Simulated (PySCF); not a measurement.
Gas-phase reaction: 3 H₃SiGeH₃ + 3 GeF₄ + SiH₄ → i-Si₄H₁₀ + 6 GeH₂F₂

Energies from PySCF, thermal terms from the rigid-rotor harmonic-oscillator model, ideal gas at 1 bar. † marks an energy on the PBE0/def2-TZVP geometry and frequencies; other levels use their own. MP2 freezes the core. 6-31G* has spherical d functions here. All species are closed-shell singlets. B3LYP is the form with VWN-RPA correlation. Ge: all electrons, no relativistic terms. GeH₂F₂: computed as isolated molecules; such fragments, hydroxides, amides, oligomers or adducts are transient or little studied in the gas. MP2 isn't extrapolated to the basis-set limit.

```tsv
level	ΔH°(298 K), kJ
B3LYP/def2-TZVP†	___
HF/6-31G*	___
MP2/def2-SVP†	26
PBE/def2-TZVP†	-12
ωB97M-V/def2-TZVP†	7
```

Q: Complete the blanks.

A: 
- B3LYP/def2-TZVP†, ΔH°(298 K), kJ: -9
- HF/6-31G*, ΔH°(298 K), kJ: 26
